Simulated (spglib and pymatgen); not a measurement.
# Er5CuPb3 in P6₃/mcm

Space group P6₃/mcm (No. 193); a = b = 9.032 Å, c = 6.612 Å, α = β = 90.00°, γ = 120.00°

```
atom  site  symmetry       x       y       z
----  ----  --------  ------  ------  ------
Er      6g       m2m  0.2506  0.2506  0.7500
Er      4d       3.2  0.3333  0.6667  0.0000
Cu      2b      -3.m  0.0000  0.0000  0.0000
Pb      6g       m2m  0.3906  0.3906  0.2500
```

In the conventional cell, repeated periodically, the Cu atom at (0.0000, 0.0000, 0.0000) of the first cell is replaced by Sc; no atom relaxes.

Q: Which space group has the crystal after this change?

A: Trigonal, point group -3m (order 12, from 24), Pearson symbol hP18. Geometry alone; nothing is said of energy. Sites in one of the equivalent settings:

Space group P-31m (No. 162); a = b = 9.0318 Å, c = 6.6119 Å, α = β = 90.00°, γ = 120.00°

```tsv
atom	site	symmetry	x	y	z
Er	6k	..m	0.2506	0.2506	0.7500
Er	2d	3.2	0.3333	0.6667	0.5000
Er	2c	3.2	0.3333	0.6667	0.0000
Cu	1b	-3.m	0.0000	0.0000	0.5000
Sc	1a	-3.m	0.0000	0.0000	0.0000
Pb	6k	..m	0.3906	0.3906	0.2500
```

Structure: Materials Project mp-1213285, relaxed with DFT. (spglib and pymatgen; tolerance 0.01 Å.)
